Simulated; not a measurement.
The band gap in a series of structures.

Cell A: C (lonsdaleite, P6₃/mmc), 128 atoms in the cell, a perfect crystal on lattice vectors that match the other cells', k-point mesh 3×3×3 on the run's own vectors.

Cell B: a supercell of 128 sites of C (lonsdaleite, P6₃/mmc) with one empty C site amid 4 C; spin state with PBE: parallel moments, net moment 2.0 μB a cell, k-point mesh 3×3×3.
```yaml
crystal:
  lattice:
    - [10.04621, 0.00000, 0.00000]
    - [-5.02310, 8.70027, 0.00000]
    - [0.00000, 0.00000, 8.36074]
  atoms:
    - { symbol: C, position: [0.08320, 0.16669, 0.03173] }
    - { symbol: C, position: [0.16660, 0.08346, 0.28162] }
    - { symbol: C, position: [0.08345, 0.16703, 0.21911] }
    - { symbol: C, position: [0.16662, 0.08351, 0.46885] }
    - { symbol: C, position: [0.08273, 0.16596, 0.53204] }
    - { symbol: C, position: [0.16657, 0.08339, 0.78172] }
    - { symbol: C, position: [0.08299, 0.16653, 0.71881] }
    - { symbol: C, position: [0.16657, 0.08339, 0.96899] }
    - { symbol: C, position: [0.08332, 0.41675, 0.03185] }
    - { symbol: C, position: [0.16734, 0.33403, 0.28180] }
    - { symbol: C, position: [0.08351, 0.41684, 0.21934] }
    - { symbol: C, position: [0.16862, 0.33561, 0.46871] }
    - { symbol: C, position: [0.08354, 0.41685, 0.53196] }
    - { symbol: C, position: [0.16604, 0.33323, 0.78180] }
    - { symbol: C, position: [0.08308, 0.41663, 0.71882] }
    - { symbol: C, position: [0.16638, 0.33326, 0.96861] }
    - { symbol: C, position: [0.08319, 0.66667, 0.03173] }
    - { symbol: C, position: [0.16733, 0.58347, 0.28179] }
    - { symbol: C, position: [0.08345, 0.66658, 0.21911] }
    - { symbol: C, position: [0.16857, 0.58318, 0.46872] }
    - { symbol: C, position: [0.08270, 0.66693, 0.53203] }
    - { symbol: C, position: [0.16603, 0.58298, 0.78181] }
    - { symbol: C, position: [0.08298, 0.66662, 0.71882] }
    - { symbol: C, position: [0.16636, 0.58329, 0.96861] }
    - { symbol: C, position: [0.08322, 0.91668, 0.03168] }
    - { symbol: C, position: [0.16660, 0.83331, 0.28162] }
    - { symbol: C, position: [0.08322, 0.91669, 0.21890] }
    - { symbol: C, position: [0.16662, 0.83329, 0.46884] }
    - { symbol: C, position: [0.08323, 0.91670, 0.53175] }
    - { symbol: C, position: [0.16657, 0.83334, 0.78172] }
    - { symbol: C, position: [0.08323, 0.91669, 0.71892] }
    - { symbol: C, position: [0.16656, 0.83333, 0.96899] }
    - { symbol: C, position: [0.33323, 0.16668, 0.03173] }
    - { symbol: C, position: [0.41663, 0.08340, 0.28171] }
    - { symbol: C, position: [0.33332, 0.16704, 0.21912] }
    - { symbol: C, position: [0.41693, 0.08355, 0.46869] }
    - { symbol: C, position: [0.33296, 0.16597, 0.53206] }
    - { symbol: C, position: [0.41661, 0.08339, 0.78179] }
    - { symbol: C, position: [0.33328, 0.16653, 0.71881] }
    - { symbol: C, position: [0.41653, 0.08335, 0.96908] }
    - { symbol: C, position: [0.33284, 0.41595, 0.02985] }
    - { symbol: C, position: [0.41643, 0.33404, 0.28181] }
    - { symbol: C, position: [0.33377, 0.41781, 0.21878] }
    - { symbol: C, position: [0.41674, 0.33567, 0.46870] }
    - { symbol: C, position: [0.32716, 0.40466, 0.53756] }
    - { symbol: C, position: [0.41693, 0.33323, 0.78180] }
    - { symbol: C, position: [0.33263, 0.41552, 0.71714] }
    - { symbol: C, position: [0.41661, 0.33325, 0.96860] }
    - { symbol: C, position: [0.33283, 0.66705, 0.02985] }
    - { symbol: C, position: [0.41653, 0.58333, 0.26774] }
    - { symbol: C, position: [0.33376, 0.66611, 0.21880] }
    - { symbol: C, position: [0.32705, 0.67268, 0.53758] }
    - { symbol: C, position: [0.41657, 0.58339, 0.78013] }
    - { symbol: C, position: [0.33260, 0.66726, 0.71715] }
    - { symbol: C, position: [0.41656, 0.58337, 0.96680] }
    - { symbol: C, position: [0.33322, 0.91671, 0.03173] }
    - { symbol: C, position: [0.41642, 0.83256, 0.28179] }
    - { symbol: C, position: [0.33332, 0.91646, 0.21911] }
    - { symbol: C, position: [0.41671, 0.83125, 0.46870] }
    - { symbol: C, position: [0.33295, 0.91717, 0.53204] }
    - { symbol: C, position: [0.41692, 0.83387, 0.78179] }
    - { symbol: C, position: [0.33327, 0.91692, 0.71881] }
    - { symbol: C, position: [0.41660, 0.83353, 0.96861] }
    - { symbol: C, position: [0.58321, 0.16669, 0.03179] }
    - { symbol: C, position: [0.66648, 0.08322, 0.28178] }
    - { symbol: C, position: [0.58322, 0.16669, 0.21905] }
    - { symbol: C, position: [0.66640, 0.08307, 0.46895] }
    - { symbol: C, position: [0.58324, 0.16669, 0.53173] }
    - { symbol: C, position: [0.66656, 0.08340, 0.78171] }
    - { symbol: C, position: [0.58322, 0.16669, 0.71897] }
    - { symbol: C, position: [0.66652, 0.08331, 0.96906] }
    - { symbol: C, position: [0.58316, 0.41675, 0.03186] }
    - { symbol: C, position: [0.66648, 0.33342, 0.28178] }
    - { symbol: C, position: [0.58307, 0.41684, 0.21934] }
    - { symbol: C, position: [0.66641, 0.33348, 0.46896] }
    - { symbol: C, position: [0.58304, 0.41687, 0.53195] }
    - { symbol: C, position: [0.66657, 0.33332, 0.78171] }
    - { symbol: C, position: [0.58328, 0.41662, 0.71881] }
    - { symbol: C, position: [0.66653, 0.33338, 0.96907] }
    - { symbol: C, position: [0.58396, 0.66705, 0.02986] }
    - { symbol: C, position: [0.66589, 0.58348, 0.28180] }
    - { symbol: C, position: [0.58209, 0.66612, 0.21881] }
    - { symbol: C, position: [0.66438, 0.58321, 0.46872] }
    - { symbol: C, position: [0.59552, 0.67281, 0.53763] }
    - { symbol: C, position: [0.66670, 0.58298, 0.78181] }
    - { symbol: C, position: [0.58443, 0.66729, 0.71716] }
    - { symbol: C, position: [0.66668, 0.58330, 0.96862] }
    - { symbol: C, position: [0.58316, 0.91656, 0.03184] }
    - { symbol: C, position: [0.66588, 0.83256, 0.28180] }
    - { symbol: C, position: [0.58306, 0.91639, 0.21933] }
    - { symbol: C, position: [0.66433, 0.83129, 0.46871] }
    - { symbol: C, position: [0.58302, 0.91630, 0.53195] }
    - { symbol: C, position: [0.66670, 0.83388, 0.78181] }
    - { symbol: C, position: [0.58327, 0.91680, 0.71881] }
    - { symbol: C, position: [0.66667, 0.83353, 0.96861] }
    - { symbol: C, position: [0.83321, 0.16669, 0.03179] }
    - { symbol: C, position: [0.91651, 0.08340, 0.28171] }
    - { symbol: C, position: [0.83321, 0.16669, 0.21905] }
    - { symbol: C, position: [0.91637, 0.08356, 0.46870] }
    - { symbol: C, position: [0.83318, 0.16669, 0.53174] }
    - { symbol: C, position: [0.91652, 0.08339, 0.78179] }
    - { symbol: C, position: [0.83319, 0.16669, 0.71897] }
    - { symbol: C, position: [0.91655, 0.08335, 0.96908] }
    - { symbol: C, position: [0.83321, 0.41669, 0.03179] }
    - { symbol: C, position: [0.91667, 0.33341, 0.28179] }
    - { symbol: C, position: [0.83321, 0.41668, 0.21905] }
    - { symbol: C, position: [0.91680, 0.33347, 0.46896] }
    - { symbol: C, position: [0.83320, 0.41665, 0.53173] }
    - { symbol: C, position: [0.91648, 0.33332, 0.78172] }
    - { symbol: C, position: [0.83319, 0.41666, 0.71897] }
    - { symbol: C, position: [0.91659, 0.33338, 0.96907] }
    - { symbol: C, position: [0.83323, 0.66668, 0.03173] }
    - { symbol: C, position: [0.91651, 0.58328, 0.28171] }
    - { symbol: C, position: [0.83288, 0.66658, 0.21911] }
    - { symbol: C, position: [0.91638, 0.58298, 0.46870] }
    - { symbol: C, position: [0.83399, 0.66693, 0.53202] }
    - { symbol: C, position: [0.91652, 0.58329, 0.78179] }
    - { symbol: C, position: [0.83340, 0.66662, 0.71881] }
    - { symbol: C, position: [0.91656, 0.58337, 0.96908] }
    - { symbol: C, position: [0.83322, 0.91671, 0.03172] }
    - { symbol: C, position: [0.91646, 0.83331, 0.28161] }
    - { symbol: C, position: [0.83288, 0.91646, 0.21911] }
    - { symbol: C, position: [0.91644, 0.83330, 0.46884] }
    - { symbol: C, position: [0.83399, 0.91721, 0.53203] }
    - { symbol: C, position: [0.91652, 0.83334, 0.78171] }
    - { symbol: C, position: [0.83340, 0.91693, 0.71881] }
    - { symbol: C, position: [0.91653, 0.83334, 0.96897] }
```

All numbers come from an electronic-structure code, plane waves with PAW, the program's default PAW set, cutoff 420 eV, 500 eV for r2SCAN. The structures are at rest with PBE, within the held lattices; other levels are single points on them. Neutral cells; Fermi-Dirac smearing of at most 0.05 eV in the solids, energies taken to zero width. The lattices are those relaxed with PBE, so at other levels the solids can be strained, which adds to the spread. Larger cells are relaxed from a start prepared with the learned potential CHGNet, on a coarser mesh till forces fall under 0.03 eV/Å, which some starts already meet. Cells are local rest points, mostly with their start's symmetry. Spin states are those reached from the starting moments, not proven ground states. No correction for cell size. A dispersion term ran beside these levels; it doesn't touch the electrons. Gaps are highest filled to lowest empty Kohn-Sham level on the run's k-point mesh, states of defects and surfaces included; edges off the mesh make the true gap smaller, and under 0.08 eV counts as none.

**Question.** What does r2SCAN give for the band gap of each cell (eV)?

**Answer.** 
```tsv
cell	r2SCAN
A	3.63
B	none
```

With r2SCAN the value of A exceeds that of B by 3.63 eV.

**Question.** Does the picture change with the functional?

**Answer.** 
| cell | PBE |
|---|---|
| A | 3.35 |
| B | none |

With PBE the value of A exceeds that of B by 3.35 eV.
